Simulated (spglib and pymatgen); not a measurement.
Space group Fm-3m (No. 225); a = 7.2615 Å, b = 7.2615 Å, c = 7.2615 Å, α = 90.00°, β = 90.00°, γ = 90.00°

```json
[
 {"atom": "Ho", "site": "4a", "symmetry": "m-3m", "x": "0.0000", "y": "0.0000", "z": "0.0000"},
 {"atom": "Mg", "site": "8c", "symmetry": "-43m", "x": "0.2500", "y": "0.2500", "z": "0.2500"},
 {"atom": "Mg", "site": "4b", "symmetry": "m-3m", "x": "0.5000", "y": "0.5000", "z": "0.5000"}
]
```

Q: List all atoms of the conventional cell.

A: 16 atoms, in fractional coordinates:

```
atom       x       y       z
----  ------  ------  ------
Ho    0.0000  0.0000  0.0000
Ho    0.0000  0.5000  0.5000
Ho    0.5000  0.0000  0.5000
Ho    0.5000  0.5000  0.0000
Mg    0.2500  0.2500  0.2500
Mg    0.2500  0.2500  0.7500
Mg    0.2500  0.7500  0.2500
Mg    0.2500  0.7500  0.7500
Mg    0.7500  0.2500  0.2500
Mg    0.7500  0.2500  0.7500
Mg    0.7500  0.7500  0.2500
Mg    0.7500  0.7500  0.7500
Mg    0.0000  0.0000  0.5000
Mg    0.0000  0.5000  0.0000
Mg    0.5000  0.0000  0.0000
Mg    0.5000  0.5000  0.5000
```

Coordinates from mp-866172 of the Materials Project (computed, not measured). (spglib and pymatgen; tolerance 0.01 Å.)
